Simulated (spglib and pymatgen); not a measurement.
Space group Cmcm (No. 63); a = 4.3316 Å, b = 16.4645 Å, c = 4.3472 Å, α = β = γ = 90.00°

| atom | site | symmetry | x | y | z |
|---|---|---|---|---|---|
| Pr | 4c | m2m | 0.0000 | 0.1058 | 0.7500 |
| Fe | 4c | m2m | 0.0000 | 0.6871 | 0.2500 |
| Ge | 4c | m2m | 0.0000 | 0.5461 | 0.2500 |
| Ge | 4c | m2m | 0.0000 | 0.2517 | 0.2500 |

In the conventional cell, repeated periodically, the Ge atom at (0.0000, 0.5461, 0.2500) of the first cell is replaced by Sc; no atom relaxes.

Question: Give the symmetry of the changed crystal and its independent sites.

Answer: Orthorhombic, point group mm2 (order 4, from 8), Pearson symbol oP16. Sites in one of the equivalent settings:

Space group Pmm2 (No. 25); a = 4.3316 Å, b = 4.3472 Å, c = 16.4645 Å, α = 90.00°, β = 90.00°, γ = 90.00°

```
atom  site  symmetry       x       y       z
----  ----  --------  ------  ------  ------
Pr      1b       mm2  0.0000  0.5000  0.1058
Pr      1c       mm2  0.5000  0.0000  0.3942
Fe      1b       mm2  0.0000  0.5000  0.3129
Fe      1c       mm2  0.5000  0.0000  0.1871
Ge      1c       mm2  0.5000  0.0000  0.0461
Sc      1b       mm2  0.0000  0.5000  0.4539
Ge      1d       mm2  0.5000  0.5000  0.2483
Ge      1a       mm2  0.0000  0.0000  0.2517
Pr      1d       mm2  0.5000  0.5000  0.6058
Pr      1a       mm2  0.0000  0.0000  0.8942
Fe      1d       mm2  0.5000  0.5000  0.8129
Fe      1a       mm2  0.0000  0.0000  0.6871
Ge      1a       mm2  0.0000  0.0000  0.5461
Ge      1d       mm2  0.5000  0.5000  0.9539
Ge      1b       mm2  0.0000  0.5000  0.7483
Ge      1c       mm2  0.5000  0.0000  0.7517
```

Structure: Materials Project mp-978101, relaxed with DFT. Worked out with spglib and pymatgen to 0.01 Å.
